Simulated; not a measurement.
# Unnamed-code run on W (Im-3m, 1 atom in the cell): self-consistent single point

Method of the run: PBE, PAW files (plane waves; the unnamed code).

This input was run:

Input for the unnamed code:
```yaml
crystal:
  lattice:
    - [-1.56138300, 1.56138300, 1.56138300]
    - [1.56138300, -1.56138300, 1.56138300]
    - [1.56138300, 1.56138300, -1.56138300]
  atoms:
    - { symbol: W, position_ang: [0.00000000, 0.00000000, 0.00000000] }
kpoints:
  mp_grid:
    grid: [15, 15, 15]
hamiltonian:
  xc: pbe
  pseudopotentials:
    paw: { folder: ./paw }
    kind: paw
scf:
  occupations:
    method: fermi_dirac
    width: 0.0073 Ry
output:
  forces: true
  eigenvalues: true
  stress: true
```

The program printed (abridged):

```
WARN basis.ecutwfc = 420 eV, the default
WARN dft: RAYON_NUM_THREADS=1 ignored (pool sized by the plan → 1); use --threads N
Pseudopotentials: kind: paw
Pseudopotential: W, paw, valence charge 14
Crystal: 1 atoms, lattice volume = 15.226 Å³
Basis set: ecut = 420 eV, 321 PW (Γ), exchange–correlation on 40×40×40 points (8 copies of the dense FFT grid, shifted against one another)
Bands: 11, of which v1, the nominal top of the filled ones, is band 7 counted from 1 (6 counted from 0)
Symmetry: 48 space group operations
Space group: Im-3m (ITA 229), of the structure as read, at distance tolerance 2.5e-5 Å
k-points: 120 of 3375
Initial density: superposition of atomic densities (chi_scale 0.1, normalization cell)
Initial wavefunctions: pseudopotential atomic-orbital guess
Eigensolver: davidson
Functional: x = pbe(κ = 0.804, μ = 0.2195149727645171), c = pbe(β = 0.06672455060314922)
SCF iter   1: F=—  HF=-10386.049333 eV  |F-HF|=—  |Δ(HF+E_count)|=         —  Δρ=6.28e-2  dr2=4.95e-1  ethr=3.10e-3  ⟨swp⟩=5.0  Hψ=6867  notcnv=0
all-band conjugate gradients solve this SCF's bands
preconditioner: auto → none
SCF iter   2: F=—  HF=-10385.877746 eV  |F-HF|=—  |Δ(HF+E_count)|=   1.72e-1  Δρ=2.36e-2  dr2=3.60e-2  ethr=3.10e-3  ⟨swp⟩=2.8  Hψ=3131  notcnv=0  defer=4
SCF iter   3: F=—  HF=-10385.871867 eV  |F-HF|=—  |Δ(HF+E_count)|=   5.88e-3  Δρ=6.83e-3  dr2=2.14e-3  ethr=2.57e-4  ⟨swp⟩=2.9  Hψ=2001  notcnv=0  defer=4
SCF iter   4: F=—  HF=-10385.871769 eV  |F-HF|=—  |Δ(HF+E_count)|=   9.75e-5  Δρ=2.04e-4  dr2=1.67e-6  ethr=1.53e-5  ⟨swp⟩=1.0  Hψ=1316  notcnv=0  defer=4
SCF iter   5: F=—  HF=-10385.871769 eV  |F-HF|=—  |Δ(HF+E_count)|=   3.91e-9  Δρ=3.82e-5  dr2=8.45e-8  ethr=7.14e-10  ⟨swp⟩=6.3  Hψ=6515  notcnv=0
SCF iter   6: F=-10385.871769 eV  HF=-10385.871769 eV  |F-HF|=1.87e-10  |Δ(HF+E_count)|=   1.69e-8  Δρ=1.71e-6  dr2=2.67e-10  ethr=6.03e-10  ⟨swp⟩=2.0  Hψ=4342  notcnv=0
SCF 1 converged in 6 iterations: F = -10385.871769 eV  dr2 = 2.67e-10
SCF converged after 6 iterations
Free energy (F): -10385.871769 eV
Harris-Foulkes:  -10385.871769 eV  (|F-HF|=1.87e-10)
Internal energy: -10385.856670 eV  (E = F + TS)
E sigma→0 (E₀):  -10385.864220 eV
Entropy (-TS):   -0.015099 eV (-15.099 meV/atom)
Fermi energy:    23.446120 eV
--- Per-component energies (eV) ---
  E_band       = -70.100293
  E_kinetic    = 424.092103
  E_local      = -513.190297  (includes V_loc(G=0)·N_el)
  E_nonlocal   = -25.396125
  E_hartree    = 219.859009
  E_xc         = -268.561773
  E_vxc        = -232.469438  (∫ρ·V_xc dr)
  E_paw        = -8578.104937  (= ΣΔE_a)
  E_vpaw       = -162.855079  (= ΣTr[D̂ρ^β])
  E_aug_tail   = 0.000147  (compensation charges beyond the density's cutoff)
  E_ewald      = -1644.554797
  E_smearing   = -0.015099  (= −TS)
  E_closure    = 0.000000  (closes the sum)
  Σ components = -10385.871769   (vs F -10385.871769, Δ=0.00e0)
--- Forces (eV/Å), atoms counted from 1 ---
  atom   1  W     -0.00000000     0.00000000    -0.00000000
  max |Σ_I F_I| component: 3.90e-32 eV/Å
--- Stress (GPa, compression-positive) ---
       20.040295      -0.000000      -0.000000
       -0.000000      20.040295      -0.000000
       -0.000000      -0.000000      20.040295
  P = ⅓ Tr σ = 20.0403 GPa (200.403 kbar)
  The stress holds the Pulay correction. Without it, at fixed plane waves, as pw.x and ABINIT print it: P = 19.9368 GPa
--- Band table (eV; the first three rows and the last of 120) ---
  k-point 0: bands = ["-50.6246", "-14.1274", "-14.1274", "-14.1274", "13.5982", "22.1501", "22.1501", "22.1501", "25.8088", "25.8088", "38.0560"]
  k-point 1: bands = ["-50.6177", "-14.1970", "-14.1488", "-14.1278", "13.8248", "22.0114", "22.1182", "22.3705", "25.5862", "25.8103", "38.2505"]
  k-point 2: bands = ["-50.5982", "-14.3905", "-14.2090", "-14.1290", "14.4646", "21.6420", "21.9683", "23.0212", "25.1863", "25.8310", "38.6981"]
  k-point 119: bands = ["-50.3475", "-15.1545", "-15.1423", "-15.1423", "17.3461", "17.3824", "28.3703", "28.3703", "28.8052", "31.6667", "32.7157"]
```

The run converged in 6 iterations.

The starting cell comes from a database of computed structures (which also holds hypothetical and non-ambient phases and stackings), without a prior relaxation at this level. Its lattice was rescaled by a random factor within 2.5 % of one. Spin-orbit coupling is off. Spin polarisation is off. With a pressure of about 20 GPa the cell is away from its equilibrium volume at this level. The unnamed code's pressure includes its estimate of the finite-basis (Pulay) stress.
